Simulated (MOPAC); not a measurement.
Job for MOPAC: PM3 on C3H9N (SMILES CCCN).

```
PM3 1SCF PRECISE CHARGE=0 THREADS=1
C3H9N

C      1.27921967 1     0.79948253 1     0.05496569 1
C      0.70204888 1    -0.51377189 1    -0.46846174 1
C     -0.74642833 1    -0.75022082 1    -0.05325254 1
N     -1.63841590 1     0.26503365 1    -0.61967256 1
H      2.33273367 1     0.90113959 1    -0.21081584 1
H      0.75675839 1     1.66120537 1    -0.36536697 1
H      1.20485907 1     0.85621599 1     1.14465050 1
H      0.75872137 1    -0.53185575 1    -1.56004491 1
H      1.30601018 1    -1.34859410 1    -0.10045897 1
H     -0.79624078 1    -0.80773111 1     1.04584774 1
H     -1.07121876 1    -1.72123142 1    -0.43430347 1
H     -1.48070349 1     1.16576731 1    -0.18373848 1
H     -2.60734396 1     0.02456064 1    -0.44951149 1
```

Output:

```
*******************************************************************************
 **                                                                           **
 **                              MOPAC v23.2.5                                **
 **                                                                           **
 *******************************************************************************
 ** MOPAC's Digital Object Identifier: https://doi.org/10.5281/zenodo.6511958 **
 **                                                                           **
 ** Please cite the open-source release paper for use of this MOPAC version:  **
 ** J. E. Moussa and J. J. P. Stewart (2026)                                  **
 ** MOPAC: An open-source semiempirical molecular orbital program             **
 ** J. Open Source Softw., 11(119), 8025, https://doi.org/10.21105/joss.08025 **
 *******************************************************************************

                              PM3 CALCULATION RESULTS

 *******************************************************************************
 *  PM3        - The PM3 Hamiltonian to be used
 *
 *
 *
 *                 CHARGE ON SYSTEM = 0
 *
 *
 *
 *  PRECISE    - TIGHTER CRITERIA TO BE USED
 *  1SCF       - DO 1 SCF AND THEN STOP
 *  THREADS=1  - MULTI-THREADING NOT USED
 *  T=         - A TIME OF 172800.0 SECONDS REQUESTED
 *  DUMP=N     - RESTART FILE WRITTEN EVERY 7200.0 SECONDS REQUESTED
 *******************************************************************************
PM3 1SCF PRECISE CHARGE=0 THREADS=1
 C3H9N

   ATOM   CHEMICAL          X               Y               Z
  NUMBER   SYMBOL      (ANGSTROMS)     (ANGSTROMS)     (ANGSTROMS)

     1       C          1.27921967  *   0.79948253  *   0.05496569  *
     2       C          0.70204888  *  -0.51377189  *  -0.46846174  *
     3       C         -0.74642833  *  -0.75022082  *  -0.05325254  *
     4       N         -1.63841590  *   0.26503365  *  -0.61967256  *
     5       H          2.33273367  *   0.90113959  *  -0.21081584  *
     6       H          0.75675839  *   1.66120537  *  -0.36536697  *
     7       H          1.20485907  *   0.85621599  *   1.14465050  *
     8       H          0.75872137  *  -0.53185575  *  -1.56004491  *
     9       H          1.30601018  *  -1.34859410  *  -0.10045897  *
    10       H         -0.79624078  *  -0.80773111  *   1.04584774  *
    11       H         -1.07121876  *  -1.72123142  *  -0.43430347  *
    12       H         -1.48070349  *   1.16576731  *  -0.18373848  *
    13       H         -2.60734396  *   0.02456064  *  -0.44951149  *



          CARTESIAN COORDINATES

    NO.       ATOM           X           Y           Z

     1         C          1.2792      0.7995      0.0550
     2         C          0.7020     -0.5138     -0.4685
     3         C         -0.7464     -0.7502     -0.0533
     4         N         -1.6384      0.2650     -0.6197
     5         H          2.3327      0.9011     -0.2108
     6         H          0.7568      1.6612     -0.3654
     7         H          1.2049      0.8562      1.1447
     8         H          0.7587     -0.5319     -1.5600
     9         H          1.3060     -1.3486     -0.1005
    10         H         -0.7962     -0.8077      1.0458
    11         H         -1.0712     -1.7212     -0.4343
    12         H         -1.4807      1.1658     -0.1837
    13         H         -2.6073      0.0246     -0.4495

  H: (PM3): J. J. P. STEWART, J. COMP. CHEM. 10, 209 (1989).
  C: (PM3): J. J. P. STEWART, J. COMP. CHEM. 10, 209 (1989).
  N: (PM3): J. J. P. STEWART, J. COMP. CHEM. 10, 209 (1989).

           Empirical Formula: C3 H9 N  =    13 atoms



      MOLECULAR POINT GROUP   :   C1


      RHF CALCULATION, NO. OF DOUBLY OCCUPIED LEVELS = 13


 -------------------------------------------------------------------------------
 PM3 1SCF PRECISE CHARGE=0 THREADS=1
 C3H9N



     1SCF WAS SPECIFIED, SO BFGS WAS NOT USED
     SCF FIELD WAS ACHIEVED


                              PM3 CALCULATION
                                                       MOPAC v23.2.5 Linux




          FINAL HEAT OF FORMATION =        -14.90501 KCAL/MOL =     -62.36256 KJ/MOL


          COSMO AREA              =        109.20 SQUARE ANGSTROMS
          COSMO VOLUME            =         94.23 CUBIC ANGSTROMS

          IONIZATION POTENTIAL    =          9.379809 EV
          HOMO LUMO ENERGIES (EV) =         -9.380  3.011
          NO. OF FILLED LEVELS    =         13
          MOLECULAR WEIGHT        =         59.1108         POINT GROUP:  C1

          MOLECULAR DIMENSIONS (Angstroms)

            Atom       Atom       Distance
            H    13    H     5     5.02292
            H     9    H     6     3.07083
            H     8    H     7     2.77012


          SCF CALCULATIONS        =          1





   ATOM   CHEMICAL          X               Y               Z
  NUMBER   SYMBOL      (ANGSTROMS)     (ANGSTROMS)     (ANGSTROMS)

     1       C          1.27921967  *   0.79948253  *   0.05496569  *
     2       C          0.70204888  *  -0.51377189  *  -0.46846174  *
     3       C         -0.74642833  *  -0.75022082  *  -0.05325254  *
     4       N         -1.63841590  *   0.26503365  *  -0.61967256  *
     5       H          2.33273367  *   0.90113959  *  -0.21081584  *
     6       H          0.75675839  *   1.66120537  *  -0.36536697  *
     7       H          1.20485907  *   0.85621599  *   1.14465050  *
     8       H          0.75872137  *  -0.53185575  *  -1.56004491  *
     9       H          1.30601018  *  -1.34859410  *  -0.10045897  *
    10       H         -0.79624078  *  -0.80773111  *   1.04584774  *
    11       H         -1.07121876  *  -1.72123142  *  -0.43430347  *
    12       H         -1.48070349  *   1.16576731  *  -0.18373848  *
    13       H         -2.60734396  *   0.02456064  *  -0.44951149  *

                             CARTESIAN COORDINATES

   1    C        1.279219670     0.799482530     0.054965690
   2    C        0.702048880    -0.513771890    -0.468461740
   3    C       -0.746428330    -0.750220820    -0.053252540
   4    N       -1.638415900     0.265033650    -0.619672560
   5    H        2.332733670     0.901139590    -0.210815840
   6    H        0.756758390     1.661205370    -0.365366970
   7    H        1.204859070     0.856215990     1.144650500
   8    H        0.758721370    -0.531855750    -1.560044910
   9    H        1.306010180    -1.348594100    -0.100458970
  10    H       -0.796240780    -0.807731110     1.045847740
  11    H       -1.071218760    -1.721231420    -0.434303470
  12    H       -1.480703490     1.165767310    -0.183738480
  13    H       -2.607343960     0.024560640    -0.449511490


           Empirical Formula: C3 H9 N  =    13 atoms



      MOLECULAR POINT GROUP   :   C1


                  EIGENVALUES
 -37.33463 -29.56416 -24.52253 -20.03967 -16.65587 -16.37974 -14.63895 -14.13711
 -14.04337 -12.33577 -12.21540 -11.82084  -9.37981   3.01140   3.64822   3.75738
   3.99196   4.08647   4.15958   4.42261   4.84033   4.89006   4.98192   5.45275
   5.71854


              NET ATOMIC CHARGES AND DIPOLE CONTRIBUTIONS

  ATOM NO.   TYPE          CHARGE      No. of ELECS.   s-Pop       p-Pop
    1          C          -0.110641        4.1106     1.13777     2.97287
    2          C          -0.098546        4.0985     1.15781     2.94073
    3          C          -0.095765        4.0958     1.17057     2.92519
    4          N          -0.038608        5.0386     1.45413     3.58448
    5          H           0.038730        0.9613     0.96127
    6          H           0.042517        0.9575     0.95748
    7          H           0.033757        0.9662     0.96624
    8          H           0.059718        0.9403     0.94028
    9          H           0.046762        0.9532     0.95324
   10          H           0.024900        0.9751     0.97510
   11          H           0.051115        0.9489     0.94889
   12          H           0.023533        0.9765     0.97647
   13          H           0.022529        0.9775     0.97747
 DIPOLE           X         Y         Z       TOTAL
 POINT-CHG.     0.122    -0.080    -0.117     0.187
 HYBRID        -0.292    -0.053     1.416     1.447
 SUM           -0.169    -0.133     1.299     1.317


          ATOMIC ORBITAL ELECTRON POPULATIONS

     Atom    s        px        py        pz
    1  C   1.13777   1.00152   0.97323   0.99812
    2  C   1.15781   0.95158   0.97374   1.01541
    3  C   1.17057   0.96017   0.98651   0.97851
    4  N   1.45413   0.99788   0.98063   1.60597
    5  H   0.96127
    6  H   0.95748
    7  H   0.96624
    8  H   0.94028
    9  H   0.95324
   10  H   0.97510
   11  H   0.94889
   12  H   0.97647
   13  H   0.97747

 **********************
 *                    *
 * JOB ENDED NORMALLY *
 *                    *
 **********************




 == MOPAC DONE ==
```

The run finished.

Cost: roughly 0.020 core-seconds.
